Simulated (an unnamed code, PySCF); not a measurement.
This PySCF input computes a r2SCAN/def2-TZVPD energy:

```python
from pyscf import gto, scf, dft

mol = gto.M(
    atom='''
    Al    0.00000000    0.00000000    0.00000000
    Cl   -0.00000000   -0.00000000   -2.00327058
    Cl    0.00000000    0.00000000    2.00327058
    ''',
    basis='def2-tzvpd',
    charge=1,
    spin=0,
    verbose=4,
)

mf = dft.RKS(mol, xc='r2scan').density_fit(auxbasis='def2-universal-jkfit')
mf.grids.level = 4
mf.conv_tol = 1e-9
mf.max_cycle = 100
mf.max_memory = 1500
mf.kernel()
if not mf.converged:
    mf = mf.newton()
    mf.kernel(mf.make_rdm1())
mf.analyze()
```

### Question
Write an input for the same energy in the unnamed code and say what it gives.

### Answer

Input for the unnamed code:
```yaml
crystal:
  periodic: [false, false, false]
  atoms:
    - {symbol: Al, position_ang: [0.00000000, 0.00000000, 0.00000000]}
    - {symbol: Cl, position_ang: [-0.00000000, -0.00000000, -2.00327058]}
    - {symbol: Cl, position_ang: [0.00000000, 0.00000000, 2.00327058]}
basis:
  gaussian:
    orbitals: def2-TZVPD
hamiltonian:
  xc: {name: r2SCAN}
total_charge: 1
output: {forces: true}
```
It gives -1162.59174 Eh, and PySCF -1162.59173 Eh, a difference of 0.01 mEh.
